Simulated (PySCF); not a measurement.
Gas-phase reaction: 2 CO2 + N ⇌ 2 CO + NO2

Energies from PySCF (xtb for GFN2), thermal terms from the rigid-rotor harmonic-oscillator model, ideal gas at 1 bar. Table values come from the NASA 1993 polynomials. † marks an energy on the PBE0/def2-TZVP geometry and frequencies; other levels use their own. 6-31G* has spherical d functions here. Open shells (unrestricted): N (multiplicity 4), NO2 (multiplicity 2); the rest are closed-shell singlets. GFN2 has no spin-polarisation term.

Levels: a) M06-2X/def2-TZVP†; b) HF/def2-TZVP†; c) r2SCAN/def2-TZVP†; d) GFN2-xTB; e) HF/6-31G*.

Task: Order the levels by the distance of their ΔH°(298 K) from the table for this reaction, closest first.

Result: a (+18 kJ), c (+34 kJ), d (+55 kJ), b (+236 kJ), e (+251 kJ)

The table gives 127 kJ. The order holds for this reaction alone, and for the 1993 entries, some of which have been revised since.
